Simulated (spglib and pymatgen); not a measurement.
## Li₃Fe₂CoO₆: one structure

The cell below is in an arbitrary setting: basis, origin, orientation and order of atoms are not standard.

```xyz
12
Lattice="0.1079 2.8950 -5.1599 12.0139 -4.5088 1.3753 -6.3891 1.0228 -1.3866" Properties=species:S:1:pos:R:3 pbc="T T T"
Co    -1.7100     2.3130    -4.9484
Fe     2.2733    -0.1499    -2.7869
Fe     6.2127    -2.6278    -0.5747
Li     2.2796    -1.6297    -0.1828
Li     6.2065    -1.1480    -3.1788
Li    -1.7639     0.8655    -2.3684
O      4.2532    -2.2048    -0.2487
O      0.1845     1.8621    -5.1899
O      8.2069    -3.0855    -0.8587
O      4.2329    -0.5730    -3.1129
O     -3.6045     2.7639    -4.7069
O      0.2792     0.3078    -2.5029
```

Q: Reduce this cell to its standard setting and name the space group.

A: Monoclinic, point group 2/m, Pearson symbol mS24; the primitive cell holds 12 atoms. Sites, in one of the equivalent choices of origin:

Space group C2/m (No. 12); a = 12.906 Å, b = 2.934 Å, c = 5.917 Å, α = 90.00°, β = 104.29°, γ = 90.00°

```
atom  site  symmetry       x       y       z
----  ----  --------  ------  ------  ------
Li      4i         m  0.1604  0.5000  0.3331
Li      2a       2/m  0.0000  0.0000  0.0000
Fe      4i         m  0.3345  0.0000  0.1703
Co      2c       2/m  0.5000  0.5000  0.5000
O       4i         m  0.4967  0.0000  0.2766
O       4i         m  0.1569  0.0000  0.5886
O       4i         m  0.1694  0.0000  0.0712
```

Coordinates from mp-761592 of the Materials Project (computed, not measured). Analysis: spglib and pymatgen, 0.01 Å.
